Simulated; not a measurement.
Output of an unnamed-code run (abridged):

```
WARN basis.ecutwfc = 420 eV, the default
WARN dft: RAYON_NUM_THREADS=1 ignored (pool sized by the plan → 1); use --threads N
Pseudopotentials: kind: paw
Pseudopotential: Bi, paw, valence charge 15
Pseudopotential: Co, paw, valence charge 17
Crystal: 2 atoms, lattice volume = 45.435 Å³
Basis set: ecut = 420 eV, 893 PW (Γ), exchange–correlation on 54×54×54 points (8 copies of the dense FFT grid, shifted against one another)
Bands: 22, of which v1, the nominal top of the filled ones, is band 16 counted from 1 (15 counted from 0)
Symmetry: 48 space group operations
Space group: Fm-3m (ITA 225), of the structure as read, at distance tolerance 3.6e-5 Å
Magnetic group: BNS 225.116 (UNI 1618), of the structure as read, at distance tolerance 3.6e-5 Å
k-points: 47 of 1000
Initial density: superposition of atomic densities (chi_scale 0.1, normalization cell)
Starting moments: Σ|m| = 3 μB on 1 of 2 sites
Initial wavefunctions: pseudopotential atomic-orbital guess
Eigensolver: davidson
Functional: x = pbe(κ = 0.804, μ = 0.2195149727645171), c = pbe(β = 0.06672455060314922)
iter 1 solved again at ethr=2.69e-3 eV; its pass at ethr=3.10e-3 eV (dr2=8.62e-1 eV) is discarded
SCF iter   1: F=—  HF=-17520.283485 eV  |F-HF|=—  |Δ(HF+E_count)|=         —  Δρ=9.43e-2 (↑5.67e-2 ↓9.43e-2)  dr2=8.66e-1  dr2_m=2.33e0  M=1.670 μB ∫|m|=1.883 μB  β_m=0.30  ethr=2.69e-3  ⟨swp⟩=1.0  Hψ=10959  notcnv=0
Mixer restart at iter 1: flushing history
all-band conjugate gradients solve this SCF's bands
preconditioner: auto → Kerker (q_TF=auto, 2.573 Å⁻¹)
spin=Collinear: Kerker preconditioning applied to the charge; magnetization (m = ρ↑ − ρ↓) channel mixes plain (no charge-response kernel on spin).
SCF iter   2: F=—  HF=-17520.847241 eV  |F-HF|=—  |Δ(HF+E_count)|=   5.64e-1  Δρ=7.04e-2 (↑5.16e-2 ↓7.04e-2)  dr2=4.47e-1  dr2_m=1.52e0  M=1.566 μB ∫|m|=1.790 μB  β_m=0.63  ethr=2.69e-3  ⟨swp⟩=2.0  Hψ=3006  notcnv=0  defer=1
SCF iter   3: F=—  HF=-17521.544020 eV  |F-HF|=—  |Δ(HF+E_count)|=   6.97e-1  Δρ=4.63e-2 (↑7.73e-3 ↓4.63e-2)  dr2=1.09e0  dr2_m=1.65e-1  M=1.058 μB ∫|m|=1.312 μB  β_m=0.56  ethr=1.40e-3  ⟨swp⟩=3.0  Hψ=4122  notcnv=0  defer=89
SCF iter   4: F=—  HF=-17521.321126 eV  |F-HF|=—  |Δ(HF+E_count)|=   2.23e-1  Δρ=1.15e-2 (↑1.15e-2 ↓5.43e-3)  dr2=4.83e-2  dr2_m=5.56e-3  M=0.918 μB ∫|m|=1.176 μB  β_m=0.66  ethr=1.40e-3  ⟨swp⟩=3.0  Hψ=4706  notcnv=0  defer=96
SCF iter   5: F=—  HF=-17521.350217 eV  |F-HF|=—  |Δ(HF+E_count)|=         —  Δρ=1.62e-2 (↑3.07e-3 ↓1.62e-2)  dr2=8.56e-2  dr2_m=2.33e-2  M=0.965 μB ∫|m|=1.213 μB  β_m=0.66  ethr=1.51e-4  ⟨swp⟩=2.0  Hψ=3661  notcnv=0  defer=107
Mixer restart at iter 5: flushing history
SCF iter   6: F=—  HF=-17521.419001 eV  |F-HF|=—  |Δ(HF+E_count)|=   6.88e-2  Δρ=1.15e-2 (↑1.15e-2 ↓7.43e-3)  dr2=4.27e-3  dr2_m=3.54e-2  M=1.048 μB ∫|m|=1.304 μB  β_m=0.81  ethr=1.51e-4  ⟨swp⟩=2.0  Hψ=4028  notcnv=0  defer=107
SCF iter   7: F=—  HF=-17521.417733 eV  |F-HF|=—  |Δ(HF+E_count)|=   1.27e-3  Δρ=1.49e-2 (↑1.70e-3 ↓1.49e-2)  dr2=8.49e-2  dr2_m=2.04e-2  M=1.125 μB ∫|m|=1.385 μB  β_m=0.24  ethr=1.34e-5  ⟨swp⟩=2.0  Hψ=4711  notcnv=0  defer=107
SCF iter   8: F=—  HF=-17521.412753 eV  |F-HF|=—  |Δ(HF+E_count)|=   4.98e-3  Δρ=6.54e-3 (↑6.54e-3 ↓1.38e-3)  dr2=8.46e-3  dr2_m=4.10e-3  M=1.166 μB ∫|m|=1.438 μB  β_m=0.61  ethr=1.34e-5  ⟨swp⟩=2.8  Hψ=4260  notcnv=0  defer=106
SCF iter   9: F=—  HF=-17521.413022 eV  |F-HF|=—  |Δ(HF+E_count)|=   2.68e-4  Δρ=2.43e-3 (↑2.43e-3 ↓1.10e-3)  dr2=4.34e-4  dr2_m=1.20e-3  M=1.142 μB ∫|m|=1.415 μB  β_m=0.80  ethr=1.34e-5  ⟨swp⟩=2.0  Hψ=4526  notcnv=0  defer=107
SCF iter  10: F=—  HF=-17521.412776 eV  |F-HF|=—  |Δ(HF+E_count)|=   2.46e-4  Δρ=3.09e-4 (↑3.09e-4 ↓1.92e-4)  dr2=4.95e-6  dr2_m=2.52e-5  M=1.145 μB ∫|m|=1.420 μB  β_m=0.78  ethr=1.36e-6  ⟨swp⟩=2.0  Hψ=3576  notcnv=0  defer=107
SCF iter  11: F=—  HF=-17521.412768 eV  |F-HF|=—  |Δ(HF+E_count)|=   7.42e-6  Δρ=6.18e-5 (↑4.07e-5 ↓6.18e-5)  dr2=4.00e-7  dr2_m=1.00e-6  M=1.147 μB ∫|m|=1.423 μB  β_m=0.89  ethr=1.55e-8  ⟨swp⟩=2.1  Hψ=3548  notcnv=0  defer=107
SCF iter  12: F=—  HF=-17521.412769 eV  |F-HF|=—  |Δ(HF+E_count)|=   3.77e-7  Δρ=5.57e-5 (↑2.05e-5 ↓5.57e-5)  dr2=5.94e-7  dr2_m=5.94e-7  M=1.146 μB ∫|m|=1.422 μB  β_m=0.89  ethr=1.25e-9  ⟨swp⟩=2.1  Hψ=3607  notcnv=0  defer=107
SCF iter  13: F=—  HF=-17521.412769 eV  |F-HF|=—  |Δ(HF+E_count)|=   1.07e-8  Δρ=2.55e-5 (↑8.78e-6 ↓2.55e-5)  dr2=1.37e-7  dr2_m=1.20e-7  M=1.146 μB ∫|m|=1.422 μB  β_m=0.95  ethr=1.25e-9  ⟨swp⟩=1.6  Hψ=2297  notcnv=0  defer=107
SCF iter  14: F=—  HF=-17521.412769 eV  |F-HF|=—  |Δ(HF+E_count)|=   3.90e-9  Δρ=9.15e-6 (↑2.10e-6 ↓9.15e-6)  dr2=2.24e-8  dr2_m=1.28e-8  M=1.146 μB ∫|m|=1.422 μB  β_m=0.97  ethr=4.29e-10  ⟨swp⟩=1.6  Hψ=2320  notcnv=0  defer=107
SCF iter  15: F=-17521.412769 eV  HF=-17521.412769 eV  |F-HF|=7.39e-10  |Δ(HF+E_count)|=  5.82e-11  Δρ=1.45e-6 (↑1.29e-7 ↓1.45e-6)  dr2=8.61e-10  dr2_m=2.10e-10  M=1.146 μB ∫|m|=1.422 μB  ethr=6.99e-11  ⟨swp⟩=7.2  Hψ=8210  notcnv=0
SCF 1 converged in 15 iterations: F = -17521.412769 eV  dr2 = 8.61e-10
SCF converged after 15 iterations
Magnetization: 1.1459 μB (16.5730 up, 15.4270 down)
Absolute magnetization: 1.4240 μB (∫|ρ↑−ρ↓|, with the PAW one-centre terms)
Spin contamination: 0.0714 ħ² per cell (⟨S²⟩ above its minimum at these occupations)
Per-site moments (μB) at R_I (Å): [(-0.05238142749367731, 1.1682717750000002), (1.2689935478101262, 1.1682717750000002)]
Free energy (F): -17521.412769 eV
Harris-Foulkes:  -17521.412769 eV  (|F-HF|=7.39e-10)
Internal energy: -17521.392078 eV  (E = F + TS)
E sigma→0 (E₀):  -17521.402423 eV
Entropy (-TS):   -0.020691 eV (-10.345 meV/atom)
Fermi energy:    11.842394 eV
--- Per-component energies (eV) ---
  E_band       = -420.196355
  E_kinetic    = 752.769428
  E_local      = -5143.909731  (includes V_loc(G=0)·N_el)
  E_nonlocal   = 1025.028927
  E_hartree    = 2039.351991
  E_xc         = -306.161107
  E_vxc        = -344.093102  (∫ρ·V_xc dr)
  E_paw        = -12186.608190  (= ΣΔE_a)
  E_vpaw       = -788.697853  (= ΣTr[D̂ρ^β])
  E_aug_tail   = -0.000363  (compensation charges beyond the density's cutoff)
  E_ewald      = -3701.863033
  E_smearing   = -0.020691  (= −TS)
  E_closure    = 0.000000  (closes the sum)
  Σ components = -17521.412769   (vs F -17521.412769, Δ=0.00e0)
--- Forces (eV/Å), atoms counted from 1 ---
  atom   1  Bi    -0.00000000    -0.00000000    -0.00000000
  atom   2  Co     0.00000000    -0.00000000    -0.00000000
  max |Σ_I F_I| component: 2.67e-28 eV/Å
--- Stress (GPa, compression-positive) ---
       -7.443395      -0.000000       0.000000
       -0.000000      -7.443395      -0.000000
        0.000000       0.000000      -7.443395
  P = ⅓ Tr σ = -7.4434 GPa (-74.434 kbar)
  The stress holds the Pulay correction. Without it, at fixed plane waves, as pw.x and ABINIT print it: P = -7.5062 GPa
--- Band table (eV; the first three rows and the last of 94) ---
  k-point 0 ↑: bands = ["-83.0458", "-46.3688", "-46.3688", "-46.3688", "-10.6451", "-10.6451", "-10.6208", "-10.6208", "-10.6208", "-0.3279", "10.2002", "10.2002", "10.4175", "10.4175", "10.4175", "13.8996", "13.8996", "13.8996", "15.5212", [...]
  k-point 1 ↑: bands = ["-83.0457", "-46.3689", "-46.3688", "-46.3688", "-10.6446", "-10.6446", "-10.6200", "-10.6182", "-10.6182", "-0.2121", "10.1101", "10.1101", "10.3252", "10.4261", "10.4261", "12.5880", "14.0078", "14.0078", "16.6226", [...]
  k-point 2 ↑: bands = ["-83.0457", "-46.3691", "-46.3689", "-46.3689", "-10.6443", "-10.6443", "-10.6179", "-10.6103", "-10.6103", "0.1218", "9.7156", "9.8753", "9.8753", "10.4730", "10.4730", "11.2589", "14.2787", "14.2787", "17.1224", "19.6330", [...]
  k-point 46 ↓: bands = ["-81.6468", "-44.9985", "-44.9983", "-44.9982", "-10.6705", "-10.6409", "-10.6294", "-10.6080", "-10.5840", "1.7601", "8.4431", "9.1710", "9.3144", "11.7294", "11.7489", "11.7781", "12.0281", "12.2973", "17.0231", "19.7288", [...]
```

The structure:

```xyz
2
Lattice="0.0000 2.8322 2.8322 2.8322 0.0000 2.8322 2.8322 2.8322 0.0000" Properties=species:S:1:pos:R:3 pbc="T T T"
Bi     0.0000     0.0000     0.0000
Co     2.8322     2.8322     2.8322
```
Moments meant for the start (each program seeds them in its own way; μB, in the order of the atoms Bi Co): 0.0 3.0.

Question: Write an input that gives this output.

Answer: Other spellings and defaults could give the same log, and not every line can be read from it. The input that was run (DFT, PBE, plane waves, default PAW files):

Input for the unnamed code:
```yaml
crystal:
  lattice:
    - [0.000000, 2.832174, 2.832174]
    - [2.832174, 0.000000, 2.832174]
    - [2.832174, 2.832174, 0.000000]
  atoms:
    - { symbol: Bi, position: [0.000000, 0.000000, 0.000000] }
    - { symbol: Co, position: [0.500000, 0.500000, 0.500000], spin: 3.0 }
kpoints:
  mp_grid: { grid: [10, 10, 10] }
hamiltonian:
  xc: pbe
  pseudopotentials: { kind: paw }
magnetization:
  spin_polarized: true
scf:
  occupations: { method: gaussian, width: 0.0073 Ry }
output:
  forces: true
  eigenvalues: true
  stress: true
```

The starting cell was generated: these elements placed on a structure prototype, without a prior relaxation; it need not be a known phase or ordering of this composition. Spin-orbit coupling is off. With one magnetic atom in the cell only a parallel order is possible. With a pressure of about -7 GPa the cell is away from its equilibrium volume at this level. The unnamed code's pressure includes its estimate of the finite-basis (Pulay) stress.

The unnamed code is a first-principles code.
